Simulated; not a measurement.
Breaking the C1–H3 bond in C2H2 (SMILES [C]=C) (multiplicity 1 held, fragments rigid). Energies count from the point at 1.087 Å.
Geometry at that point (charge 0, multiplicity 1):
```xyz
4

C     -0.43460     0.06539     0.17881
C      0.74775    -0.11251    -0.30765
H     -0.60153     0.79282     0.96961
H     -1.27737    -0.51013    -0.19657
```

R- and RO- levels are restricted; in cc, def2 and unpolarised 6-31G sets they are followed outwards from rest. Unrestricted levels (U-) break spin symmetry where that is lower. Curves can end on different states.

Correlated levels freeze the cores.

Codes used: the program with Gaussian orbitals. Each number belongs to the level named beside it.

Energies in eV.

| R (Å) | R-MP2/cc-pVDZ | R-SCS-MP2/cc-pVDZ | U-CCSD/cc-pVDZ | R-CCSDT(Q)/cc-pVDZ |
|---|---|---|---|---|
| 0.870 | 1.47 | 1.48 | 1.48 | 1.49 |
| 0.979 | 0.32 | 0.32 | 0.32 | 0.33 |
| 1.087 | 0.00 | 0.00 | 0.00 | 0.00 |
| 1.196 | 0.14 | 0.14 | 0.14 | 0.13 |
| 1.305 | 0.53 | 0.52 | 0.52 | 0.49 |
| 1.468 | 1.31 | 1.30 | 1.27 | 1.23 |
| 1.631 | 2.15 | 2.13 | 2.10 | 2.00 |
| 1.903 | 3.42 | 3.38 | 3.33 | 3.06 |
| 2.175 | 4.43 | 4.36 | 4.03 | 3.71 |
| 2.501 | 5.27 | 5.16 | 4.26 | 3.97 |
| 2.936 | 5.84 | 5.65 | 4.31 | 4.00 |
| 3.480 | 5.89 | 5.57 | 4.31 | 4.00 |

Doubts at one or more of the structures used: a restricted determinant that unrestricted orbitals would lower (R-MP2/cc-pVDZ, R-SCS-MP2/cc-pVDZ, R-CCSDT(Q)/cc-pVDZ); a spin-contaminated determinant (U-CCSD/cc-pVDZ); T1 above 0.05 (U-CCSD/cc-pVDZ, R-CCSDT(Q)/cc-pVDZ); the program's own flag: large difference (U-CCSD/cc-pVDZ); other coupled-cluster roots lie near (R-CCSDT(Q)/cc-pVDZ).
